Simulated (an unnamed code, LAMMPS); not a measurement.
# Amorphous carbon (100 atoms): cheaper and dearer calculations compared, part 2 of 2

One fixed geometry of amorphous carbon (100 atoms) is solved on a ladder of settings. A setting counts as converged where the r.m.s. difference of forces stays under 1 % of the r.m.s. force.

unnamed code; Kohn-Sham DFT, PBE, PAW (set soft_2), plane waves.

The cell: 100 C. The quench rate of 100 K/ps far exceeds what a furnace or splat quench reaches. The network of bonds at the start is that of the classical potential that made the cell. The Brillouin zone is sampled at Γ only, in a cell whose shortest periodic width is 10 Å.

So far. Step 8 (A changed input): The fault in the input: tetrahedra on support functions (scf.occupations.method = "tetrahedron" and scf.occupations.width removed). The fix is to go back to the occupations of the reference. Step 9 (Another setting: basis.ecutwfc = "200 eV" and …): Forces differ from the reference by 301 meV/Å r.m.s., 18 % of their size. The model changes along with numerical settings, so these numbers mix the two.

In doubt: the hybrid run may have settled on a false gap or state (step 6), so the values of those runs are not to be relied on; a hybrid run on one k-point (step 6), which bears on gaps, levels and energies.

### 10. The ladder side by side

Each row is set against the plane-wave reference (Kohn-Sham DFT, PBE, PAW (set soft_2), plane waves; r.m.s. force component 1.65 eV/Å). Energies are set beside the reference only for runs with its functional, potentials and electron count. The program adds a Pulay correction for the finite basis to its stress, so pressure follows the cutoff otherwise than in a code without one. Times are for 4 threads of Intel Xeon 6975P-C (Granite Rapids), shared host. The reference's time includes ELF and grids, which some other runs skip.

| run | Δ force, r.m.s. (meV/Å) | share of r.m.s. force (%) | Δ energy (meV/atom) | Δ pressure (GPa) | cycles | time | host memory (GiB) |
| --- | --- | --- | --- | --- | --- | --- | --- |
| reference | - | - | - | - | 12 | 8.9 s | 1.3 |
| cutoff 200 eV | 304 | 18.4 | 1686 | 13.5 | 12 | 3.6 s | 0.65 |
| functional r2SCAN (500 eV) | 103 | 6.28 | - | -2.93 | 11 | 21 s | 2.9 |
| functional HSE06 | 316 | 19.2 | - | -4.77 | 55 | 2.4 min | 3.2 |
| spin polarised | 122 | 7.42 | -2.94 | 0.127 | 43 | 29 s | 2.0 |
| basis.ecutwfc = "200 eV" and total_charge = 1 | 301 | 18.2 | - | - | 12 | 3.6 s | 0.64 |

### 11. The reference in detail

With the settings judged, the reference run is read for its physics.

Neighbours are counted within 1.85 Å (C-C).

Length of the force by element and coordination:

| element | coordination | atoms | mean length of the force (eV/Å) | spread | least | most |
| --- | --- | --- | --- | --- | --- | --- |
| C | all | 100 | 2.58 | 1.22 | 0.440 | 5.57 |
| C | 2 | 14 | 2.61 | 1.14 | 0.905 | 4.77 |
| C | 3 | 86 | 2.58 | 1.23 | 0.440 | 5.57 |

Intrinsic-atomic-orbital charges by element and coordination:

| element | coordination | atoms | mean charge (e) | spread | least | most |
| --- | --- | --- | --- | --- | --- | --- |
| C | all | 100 | 0 | 0.0236 | -0.0656 | 0.0746 |
| C | 2 | 14 | -0.0056 | 0.0286 | -0.0619 | 0.0445 |
| C | 3 | 86 | 9.0e-4 | 0.0225 | -0.0656 | 0.0746 |

States in the cell by windows of 1 eV, zero at the Fermi level; the larger projections on atomic orbitals stand beside the total:

| from (eV) | to (eV) | total | C p | C s |
| --- | --- | --- | --- | --- |
| -10 | -9 | 19.8 | 15.4 | 4.2 |
| -9 | -8 | 26.2 | 22.9 | 2.9 |
| -8 | -7 | 32.8 | 30.4 | 2.1 |
| -7 | -6 | 36.7 | 34.9 | 1.6 |
| -6 | -5 | 24.0 | 22.8 | 1.1 |
| -5 | -4 | 14.9 | 14.2 | 0.6 |
| -4 | -3 | 21.0 | 19.9 | 0.9 |
| -3 | -2 | 27.7 | 26.2 | 1.4 |
| -2 | -1 | 28.0 | 26.6 | 1.3 |
| -1 | 0 | 24.3 | 22.8 | 1.3 |
| 0 | 1 | 26.0 | 24.0 | 1.6 |
| 1 | 2 | 20.9 | 19.3 | 1.2 |
| 2 | 3 | 24.1 | 21.9 | 1.6 |
| 3 | 4 | 21.7 | 19.2 | 1.5 |
| 4 | 5 | 13.4 | 11.1 | 0.9 |

The curve was stored every 0.100 eV, coarse against its broadening of 0.08 eV, so these counts are rough.

Between -19 and -10 eV lie 144 more states.

The levels nearest the highest filled one (over half full), pooled over k-points and spins:

| level less the highest filled one (eV) | occupation |
| --- | --- |
| -0.394 | 2 |
| -0.361 | 2.00 |
| -0.215 | 1.99 |
| -0.122 | 1.94 |
| -0.0505 | 1.77 |
| 0 | 1.48 |
| 0.101 | 0.548 |
| 0.162 | 0.201 |
| 0.231 | 0.055 |
| 0.34 | 0.006 |
| 0.409 | 0.002 |
| 0.467 | 0 |

Electrostatic potential energy in the ac plane at fractional y = 0.046, with atoms of C within 0.2 Å of it. With pseudopotentials it is smooth inside the atoms' cores, unlike the true potential.

Ten even steps from '_' (-52 eV) to '@' (9 eV), each cell a mean:
```
@@%%%%@@@@@@@@@@@@@@@@@@@@@@@@@@@@@@%%%%%%@@@@@@@@@@@@@@@@
%%##**##%%@@@@@@@@@@@@@@@@@@@@@@@@%%==..--##@@@@@@%%%%@@%%
##**==**%%@@@@@@@@@@@@%%%%@@@@@@@@%%::____++##**%%%%%%@@%%
%%%%####@@@@@@@@@@%%++::--##@@@@@@%%**--==**::..++%%@@@@@@
@@@@@@@@@@@@@@@@@@%%::____**@@@@@@@@@@%%%%##==::**%%@@@@@@
@@@@%%%%@@@@@@@@@@%%**--==%%@@@@@@@@@@@@@@%%**++##%%@@@@@@
@@%%**++##%%@@@@%%****##%%@@@@@@@@@@@@@@@@##::__::##@@@@@@
@@++____==%%%%%%**====##@@@@@@@@@@@@@@@@@@##::__::##@@@@@@
@@**....==%%%%%%%%##**##%%@@@@@@@@@@@@@@@@%%##++##%%@@@@@@
%%##**##%%@@@@@@@@%%++..::##@@@@@@@@@@@@@@@@%%%%@@@@@@@@@@
####%%%%@@@@@@@@@@%%--____++%%%%@@@@@@@@@@@@%%@@@@@@@@@@%%
######%%@@@@@@@@@@%%**--==##%%%%%%%%%%%%%%####%%@@@@@@@@%%
**....++%%@@@@@@@@@@@@%%%%@@%%%%##--::**##++++##@@@@@@@@%%
==____==%%@@@@@@@@@@@@@@@@@@@@%%++____--######%%@@@@@@@@%%
##====++==++%%@@@@@@@@@@@@@@@@%%##----**%%@@@@@@@@@@@@@@@@
@@@@%%==__..**@@@@@@@@@@@@@@@@%%++==##%%@@@@@@@@@@@@@@@@@@
@@@@@@**--==%%@@@@@@@@@@@@@@@@##==--##@@@@@@@@@@@@@@@@@@@@
@@@@@@##****%%@@@@@@@@@@@@@@@@%%####%%@@@@@@@@@@@@@@@@@@@@
@@@@%%==__..**@@@@@@@@@@@@@@@@@@@@@@@@@@@@@@@@@@@@@@@@@@@@
@@@@%%--____**@@@@@@@@@@@@@@@@@@@@@@@@@@@@@@@@@@@@@@@@@@@@
@@@@@@##++**%%@@@@@@@@@@@@@@@@@@@@@@@@@@@@@@@@@@@@@@@@@@@@
@@@@@@@@%%%%@@@@@@@@@@@@@@@@@@@@@@@@@@@@@@@@@@@@@@@@@@@@@@
@@@@@@@@@@@@@@@@@@@@@@@@@@@@@@@@@@@@@@@@@@@@@@@@@@@@@@@@@@
@@@@@@@@@@@@@@@@@@@@@@@@@@@@@@@@@@@@@@@@@@@@@@@@@@@@@@@@@@
```
Columns run along a (10.5 Å; values clipped at the 3rd and 97th percentile), rows up along c (10.5 Å). Atoms in or near the plane, at fractional coordinates: C at (0.10, 0.66), C at (0.80, 0.70), C at (0.16, 0.19), C at (0.06, 0.44), C at (0.67, 0.89), C at (0.62, 0.43), C at (0.40, 0.56), C at (0.39, 0.81).

Valence density in the ac plane at fractional y = 0.046, with atoms of C within 0.2 Å of it. It is the smooth field of the valence electrons, not physical close to the nuclei.

Ten even steps from '_' (0.0 e/Å³) to '@' (1.8 e/Å³), each cell a mean:
```
....::..__________________________..::::::..______....____
--++**==..______________________..::++##**==::..::::::..::
==##%%++::__________..::::..____..--##@@@@##++==--::::..::
::====--..________..==##**--..____..==**########++::..__..
__........______..::**@@%%==..______....::==##%%++::______
__....::..______..--**##++::..__________..::**@@++::______
__::==++--......--++**==::..______________--##@@##--______
..==%%@@##--::::--++**--..______________..--##@@##--..____
::**%%@@**--::..::==**++--..____________..::++**==..______
--++++==--........--**@@##==::..__________..::::..______..
--==--....______..--##@@@@**--::..______....::..________..
==++==::________..::==****==------::::::::----::________..
++@@%%++::________..........::--++##****++++==::..______::
**@@@@%%==::..________________::++@@@@##++==--::..______::
--++##%%%%++::..______________::++@@%%==::........______..
....--**%%##==..____________..::**%%**::__________________
____..==##**--..____________..--++**--..__________________
____..==##**::____________..::------..____________________
____::++%%%%--..__________....::....______________________
____::**@@%%==..____________....__________________________
____..--++++--..__________________________________________
______....::..____________________________________________
__________________________________________________________
__________________________________________________________
```
Columns run along a (10.5 Å), rows up along c (10.5 Å). Atoms in or near the plane, at fractional coordinates: C at (0.10, 0.66), C at (0.80, 0.70), C at (0.16, 0.19), C at (0.06, 0.44), C at (0.67, 0.89), C at (0.62, 0.43), C at (0.40, 0.56), C at (0.39, 0.81).

Intrinsic-atomic-orbital charges run from -0.07 to +0.07 e. Within 0.4 eV of the Fermi level the largest share is C p (94 % of the projected weight).

### 12. Local order

These statistics describe the geometry on which the runs were made.

Density 1.74 g/cm³, 11.48 Å³ an atom.

Pair distribution function in bins of 0.1 Å:

| r (Å) | total |
| --- | --- |
| 1.25 | 0.00 |
| 1.35 | 0.79 |
| 1.45 | 8.66 |
| 1.55 | 2.49 |
| 1.65 | 0.20 |
| 1.75 | 0.00 |
| 1.85 | 0.00 |
| 1.95 | 0.00 |
| 2.05 | 0.00 |
| 2.15 | 0.00 |
| 2.25 | 0.07 |
| 2.35 | 0.69 |
| 2.45 | 2.21 |
| 2.55 | 2.24 |
| 2.65 | 1.77 |
| 2.75 | 0.80 |
| 2.85 | 0.63 |
| 2.95 | 0.67 |
| 3.05 | 0.72 |
| 3.15 | 0.77 |
| 3.25 | 0.99 |
| 3.35 | 0.96 |
| 3.45 | 1.00 |
| 3.55 | 1.12 |
| 3.65 | 1.03 |
| 3.75 | 1.19 |
| 3.85 | 1.36 |
| 3.95 | 1.01 |
| 4.05 | 0.94 |
| 4.15 | 0.78 |
| 4.25 | 0.90 |
| 4.35 | 0.98 |
| 4.45 | 1.05 |
| 4.55 | 0.99 |
| 4.65 | 1.13 |
| 4.75 | 1.08 |
| 4.85 | 1.07 |
| 4.95 | 0.98 |
| 5.05 | 1.01 |
| 5.15 | 1.01 |

Bonds by pair of elements; cutoffs follow the first minimum of g(r), held within bounds set by covalent radii, and pairs that aren't listed don't count as bonded:

| pair A-B | cutoff (Å) | bonds | mean length (Å) | spread (Å) | shortest (Å) | B about A | A about B |
| --- | --- | --- | --- | --- | --- | --- | --- |
| C-C | 1.85 | 143 | 1.47 | 0.051 | 1.32 | 2.86 | 2.86 |

How many atoms have how many bonded neighbours:

| element | mean | 2 | 3 |
| --- | --- | --- | --- |
| C | 2.86 | 14 | 86 |

Rings of the network by King's shortest-path rule, up to 12 atoms, one path for each pair of neighbours; H, halogens, alkali and alkaline-earth atoms are left out, and the last column divides by all other atoms, bonded or not:

| ring size (atoms) | rings | per network atom |
| --- | --- | --- |
| 5 | 1 | 0.01 |
| 6 | 2 | 0.02 |
| 7 | 11 | 0.11 |
| 8 | 8 | 0.08 |
| 9 | 9 | 0.09 |
| 10 | 8 | 0.08 |
| 11 | 12 | 0.12 |
| 12 | 7 | 0.07 |

Counting bonds as in the table, 86 % of C atoms have 3 bonded neighbours. Read as hybridisation, 0 % of the carbon is sp3 and 86 % sp2. Rings of 11 atoms are the most common (21 % of those counted); sizes run from 5 to 12, where the search stops.

The surroundings of C2, which bears the longest force, nearest first, numbered as they follow in the input and with coordinates relative to it.

| atom | x | y | z | distance (Å) | bonds | intrinsic-atomic-orbital charge (e) | Fx | Fy | Fz (eV/Å) |
| --- | --- | --- | --- | --- | --- | --- | --- | --- | --- |
| C2 | 0.00 | 0.00 | 0.00 | 0.00 | 3 | 0.03 | -2.31 | -5.02 | -0.70 |
| C16 | -0.22 | 1.39 | -0.21 | 1.42 | 3 | -0.02 | -0.09 | 3.59 | -2.48 |
| C41 | 1.13 | -0.09 | 0.95 | 1.48 | 3 | 0.01 | -0.65 | 2.13 | 1.65 |
| C45 | -0.98 | -1.13 | -0.17 | 1.51 | 3 | -0.02 | 0.98 | 1.77 | -0.39 |
| C80 | -0.17 | 1.92 | 1.12 | 2.23 | 3 | 0.02 | 1.39 | -0.82 | 1.72 |
| C34 | 0.76 | 1.08 | 1.90 | 2.31 | 3 | 0.01 | 0.32 | -1.44 | -2.14 |
| C99 | 2.31 | -0.96 | 0.70 | 2.60 | 3 | 0.01 | -1.27 | -3.15 | 0.49 |
| C96 | -0.47 | -2.53 | 0.43 | 2.61 | 3 | 0.00 | -1.70 | -0.18 | -0.76 |
| C8 | 0.06 | 2.35 | -1.24 | 2.65 | 2 | -0.02 | 0.68 | -0.02 | 1.08 |
| C95 | -2.38 | -0.76 | -0.99 | 2.68 | 3 | -0.07 | -1.04 | -0.77 | -0.88 |

The column of bonds counts only the pairs C-C within 1.85 Å; other neighbours, such as metal atoms beside each other in a compound, aren't counted, and periodic images can show an atom twice.

### 13. Summary of results

* free energy per atom: -249.8710 eV/atom
* pressure: -13.66 GPa
* r.m.s. force component: 1.648 eV/Å
* wall time of the 6 DFT runs: 3.5 min

No finished run tests a higher cutoff or a denser k-mesh on its own, so convergence there is open, and in a cell without a clear gap sampling can be the largest error. Of the numerical variants, cutoff 200 eV (18 %) lies over 1 %. The doubt told above concerns functional HSE06 (19 %). Among the changes of functional, dispersion, potentials or spin set against this reference that can be judged, spin polarised moves the forces most, by 122 meV/Å r.m.s. (7.4 %). Left aside here: functional HSE06 (316 meV/Å).

In the run with spin polarised: the cell holds a total moment of 3.02 μB. In the reference run: counting bands leaves a spacing of only 0.10 eV (at Γ alone), which the smearing bridges: 6 levels are partly filled by over 2 %, so a gap, if any, is small at this level. Counting bonds as in the table, 86 % of C atoms have 3 bonded neighbours. Read as hybridisation, 0 % of the carbon is sp3 and 86 % sp2.

What to keep in mind: The force components of 1.6 eV/Å r.m.s. come partly from thermal motion and partly from the difference between the classical potential and DFT. The stress is far from hydrostatic: its diagonal is -10.7, -16.8, -13.5 GPa, compression counted positive. The pressure of -14 GPa is that of one thermal frame, in which the classical model's bond lengths enter as well as the volume, without the kinetic term.

[Logs are printed without paths, hosts, clocks, repeated set-up lines and the standing remarks that a program may print on its own settings, such as how far it seeks lower states.]

[Hosts, paths, dates, database ids (printed as entryN), source tags and the programs' standing remarks are cut or masked in the printed files.]
